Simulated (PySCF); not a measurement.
Gas-phase reaction: 2 SnH2 + 2 Br2 = SnH4 + SnBr4

Computed with PySCF (xtb for GFN2) and rigid-rotor harmonic-oscillator thermochemistry at 1 bar. † marks an energy on the PBE0/def2-TZVP geometry and frequencies; other levels use their own. MP2 and CCSD(T) freeze the core. All species are closed-shell singlets. B3LYP is the form with VWN-RPA correlation. Sn: scalar-relativistic def2 core potential, no spin-orbit coupling. Br: all electrons, no relativistic terms. SnH2: computed as isolated molecules; such fragments, hydroxides, amides, oligomers or adducts are transient or little studied in the gas. MP2 isn't extrapolated to the basis-set limit. CCSD(T) isn't extrapolated to the basis-set limit.

| level | ΔH°(298 K), kJ |
|---|---|
| B3LYP/def2-TZVP† | ? |
| BLYP/def2-TZVP† | ? |
| CCSD(T)/def2-SVP† | ? |
| GFN2-xTB | -378 |
| M06-2X/def2-TZVP† | -745 |
| MP2/def2-TZVPP† | ? |
| PBE0/def2-SVP† | -710 |
| PBE0/def2-TZVP | -707 |
| LDA/def2-TZVP† | -743 |

Question: Complete the blanks.

Answer: 
- B3LYP/def2-TZVP†, ΔH°(298 K), kJ: -643
- BLYP/def2-TZVP†, ΔH°(298 K), kJ: -596
- CCSD(T)/def2-SVP†, ΔH°(298 K), kJ: -720
- MP2/def2-TZVPP†, ΔH°(298 K), kJ: -764
